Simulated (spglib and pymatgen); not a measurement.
Space group P4/mbm (No. 127); a = b = 9.494 Å, c = 2.941 Å, α = β = γ = 90.00°

```json
[
 {"atom": "Mg", "site": "4g", "symmetry": "m.2m", "x": "0.3249", "y": "0.1751", "z": "0.0000"},
 {"atom": "Ga", "site": "2a", "symmetry": "4/m..", "x": "0.0000", "y": "0.0000", "z": "0.0000"},
 {"atom": "B", "site": "4g", "symmetry": "m.2m", "x": "0.1269", "y": "0.3731", "z": "0.0000"},
 {"atom": "Ir", "site": "2c", "symmetry": "m.mm", "x": "0.0000", "y": "0.5000", "z": "0.5000"},
 {"atom": "Ir", "site": "8j", "symmetry": "m..", "x": "0.0719", "y": "0.2148", "z": "0.5000"}
]
```

Question: Compute the powder pattern for Cu Kα radiation (λ = 1.54184 Å).

Answer: Simulated powder pattern, Cu Kα, λ = 1.54184 Å (kinematic, ideal powder, no thermal factors, no anomalous dispersion; the 30 strongest lines at most, above 1 %, up to 2θ = 90°):

```
2θ (°)  I/Imax (%)          hkl
------  ----------  -----------
18.69           13        (200)
20.92           51        (210)
29.76           44        (310)
30.39           88        (001)
34.05           57        (320)
37.19           38        (211)
37.91           22        (400)
39.12           78        (410)
40.30          9.6        (330)
40.79           26        (221)
42.59           55        (420)
43.05          100        (311)
46.28           58        (321)
49.34           13        (401)
50.33           55        (411)
51.30           12        (331)
53.21           27        (421)
61.80           18        (620)
62.66          9.4        (540)
63.23           20        (002)
66.01           15        (630)
70.09           25  (710)+(550)
70.42           17        (621)
71.22           18        (541)
73.80           13        (322)
74.39           20        (631)
76.93           23        (412)
78.28           52  (711)+(551)
79.25           19        (422)
84.07          9.5        (820)
```

Coordinates from mp-1189749 of the Materials Project (computed, not measured). Analysis: spglib and pymatgen, 0.01 Å.
